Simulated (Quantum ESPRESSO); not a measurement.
A self-consistent single point of CdIn₂O₄ (Fd-3m, 14 atoms in the cell) with Quantum ESPRESSO.

Method of the run: LDA (PZ), GBRV 1.5 ultrasoft (LDA) pseudopotentials (plane waves; Quantum ESPRESSO).

```
CELL_PARAMETERS angstrom
      0.00000     4.60871     4.60871
      4.60871     0.00000     4.60871
      4.60871     4.60871     0.00000
ATOMIC_POSITIONS crystal
  Cd 0.25000 0.25000 0.25000
  Cd 0.00000 0.00000 0.00000
  In 0.12500 0.62500 0.62500
  In 0.62500 0.62500 0.12500
  In 0.62500 0.12500 0.62500
  In 0.62500 0.62500 0.62500
  O  0.86175 0.86175 0.86175
  O  0.83525 0.38825 0.38825
  O  0.86175 0.86175 0.41475
  O  0.38825 0.83525 0.38825
  O  0.41475 0.86175 0.86175
  O  0.38825 0.38825 0.38825
  O  0.86175 0.41475 0.86175
  O  0.38825 0.38825 0.83525
```

Reference input (self-consistent single point, DFT, LDA (PZ), plane waves, GBRV 1.5 ultrasoft (LDA) pseudopotentials): ecutwfc = 40 Ry; ecutrho = 200 Ry; occupations = smearing; smearing = gauss; degauss = 0.00147 Ry; potentials = {Cd: cd_lda_v1.uspp.F.UPF, In: in_lda_v1.4.uspp.F.UPF, O: o_lda_v1.2.uspp.F.UPF}; K_POINTS = automatic 4 4 4 0 0 0; conv_thr = 1e-11 Ry; mixing_beta = 0.3. This run's input differs from it in these lines:

```diff
@@ -19,3 +19,3 @@
 &ELECTRONS
-  conv_thr = 1.0e-11
+  conv_thr = 7.3e-06
   mixing_beta = 0.3
```

The program printed (abridged):

```
     Self-consistent Calculation

     iteration #  1     ecut=    40.00 Ry     beta= 0.30

     negative rho (up, down):  4.403E-02 0.000E+00

     total energy              =   -1019.78975456 Ry
     estimated scf accuracy    <       4.56341494 Ry

     iteration #  2     ecut=    40.00 Ry     beta= 0.30

     negative rho (up, down):  4.378E-02 0.000E+00

     total energy              =   -1020.11826183 Ry
     estimated scf accuracy    <       0.54835831 Ry

     iteration #  3     ecut=    40.00 Ry     beta= 0.30

     negative rho (up, down):  4.411E-02 0.000E+00

     total energy              =   -1020.14588367 Ry
     estimated scf accuracy    <       0.08359446 Ry

   [... 2 blocks of this kind left out ...]

     iteration #  6     ecut=    40.00 Ry     beta= 0.30

     negative rho (up, down):  4.464E-02 0.000E+00

     total energy              =   -1020.14933288 Ry
     estimated scf accuracy    <       0.00004372 Ry

     iteration #  7     ecut=    40.00 Ry     beta= 0.30

     negative rho (up, down):  4.470E-02 0.000E+00
     End of self-consistent calculation

     the Fermi energy is     7.8146 ev

!    total energy              =   -1020.14934075 Ry
     estimated scf accuracy    <       0.00000554 Ry
     smearing contrib. (-TS)   =      -0.00000000 Ry
     internal energy E=F+TS    =   -1020.14934075 Ry

     convergence has been achieved in   7 iterations

     negative rho (up, down):  4.470E-02 0.000E+00

     Forces acting on atoms (cartesian axes, Ry/au):

     atom    1 type  1   force =    -0.00000000    0.00000000    0.00000000
     atom    2 type  1   force =     0.00000000   -0.00000000   -0.00000000
     atom    3 type  2   force =     0.00000000    0.00000000   -0.00000000
     atom    4 type  2   force =     0.00000000    0.00000000   -0.00000000
     atom    5 type  2   force =    -0.00000000    0.00000000   -0.00000000
   [... lines left out ...]
     Total force =     0.007117     Total SCF correction =     0.000468
   [... lines left out ...]

     negative rho (up, down):  4.470E-02 0.000E+00
          total   stress  (Ry/bohr**3)                   (kbar)     P=      -66.91
  -0.00045484   0.00000000   0.00000000          -66.91        0.00        0.00
   0.00000000  -0.00045484   0.00000000            0.00      -66.91        0.00
   0.00000000   0.00000000  -0.00045484            0.00        0.00      -66.91

   JOB DONE.
```

The run converged in 7 iterations. Against the reference run the free energy is nearly the same (within 1 meV/atom), the pressure goes from -6.59 to -6.69 GPa, the largest force moves little (0.068 to 0.065 eV/Å) and the gap on the mesh hardly changes (0.896 to 0.895 eV).

The starting cell comes from a database of computed structures (which also holds hypothetical and non-ambient phases and stackings), without a prior relaxation at this level. Its lattice was rescaled by a random factor within 2.5 % of one. With a pressure of about -7 GPa the cell is away from its equilibrium volume at this level.

Cost on one core of a shared machine: roughly 50 s.
